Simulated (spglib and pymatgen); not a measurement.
**KHF$_{2}$ in I4/mcm**

```cif
data_H4F8K4
_chemical_formula_sum 'K4 H4 F8'
_space_group_name_H-M_alt 'I4/mcm'
_space_group_IT_number 140
_space_group_name_Hall '-I 4 2c'
_cell_length_a 5.59891
_cell_length_b 5.59891
_cell_length_c 6.70567
_cell_angle_alpha 90.000
_cell_angle_beta 90.000
_cell_angle_gamma 90.000
loop_
_atom_site_label
_atom_site_type_symbol
_atom_site_symmetry_multiplicity
_atom_site_Wyckoff_symbol
_atom_site_fract_x
_atom_site_fract_y
_atom_site_fract_z
_atom_site_occupancy
K1 K 4 a 0.00000 0.00000 0.25000 1
H1 H 4 d 0.00000 0.50000 0.00000 1
F1 F 8 h 0.35594 0.14406 0.00000 1
```

Problem. Decompose the zone-centre vibrations into irreducible representations and say which are IR or Raman active.

Solution. Point group 4/mmm, 8 atoms in the primitive cell, 24 modes. Γ = A1g + 2A2g + B1g + B2g + 2Eg + 3A2u + 2B1u + 5Eu. Acoustic: A2u + Eu. IR active: 2A2u + 4Eu. Raman active: A1g + B1g + B2g + 2Eg. Silent: 2A2g + 2B1u. (Labels as in phonopy's character tables, standard setting.)

The structure is the DFT-relaxed one (GGA, GGA+U or r2SCAN) of Materials Project entry mp-23846. Worked out with spglib and pymatgen to 0.01 Å.
